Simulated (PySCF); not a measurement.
Gas-phase reaction: 2 GeS + 4 SO ⇌ 2 GeO2 + S6

Computed with PySCF (xtb for GFN2) and rigid-rotor harmonic-oscillator thermochemistry at 1 bar. † marks an energy on the PBE0/def2-TZVP geometry and frequencies; other levels use their own. MP2 and CCSD(T) freeze the core. 6-31G* has spherical d functions here. Open shells (unrestricted): SO (multiplicity 3); the rest are closed-shell singlets. GFN2 has no spin-polarisation term. Ge: all electrons, no relativistic terms. GeO2: computed as isolated molecules; such fragments, hydroxides, amides, oligomers or adducts are transient or little studied in the gas. MP2 isn't extrapolated to the basis-set limit; its ΔH°(298 K) is -253.4 kJ in def2-SVP and -401.9 kJ in def2-TZVPP. CCSD(T) isn't extrapolated to the basis-set limit. The harmonic model lacks anharmonicity and excited electronic states, which grow with temperature; levels with a mode under 35 cm⁻¹ are left out. Warning, large T1 diagnostic: GeO2, GeS (CCSD(T)/def2-SVP†).

| level | ΔE electronic, kJ | ΔH°(298 K), kJ | ΔS°(298 K), J/K | ΔG°(1800 K), kJ |
|---|---|---|---|---|
| BLYP/def2-TZVP† | -210 | -199 | -517 | 679 |
| CCSD(T)/def2-SVP† | -182 | -171 | -517 | 707 |
| GFN2-xTB | -796 | -787 | -498 | 54 |
| HF/6-31G* | 238 | 248 | -523 | 1138 |
| HF/def2-TZVP† | 179 | 190 | -517 | 1068 |
| MP2/def2-TZVPP† | -413 | -402 | -517 | 476 |
| PBE0/def2-QZVP† | -270 | -259 | -517 | 619 |
ΔH° is lowest at GFN2-xTB and highest at HF/6-31G*. No reference value is set beside these.
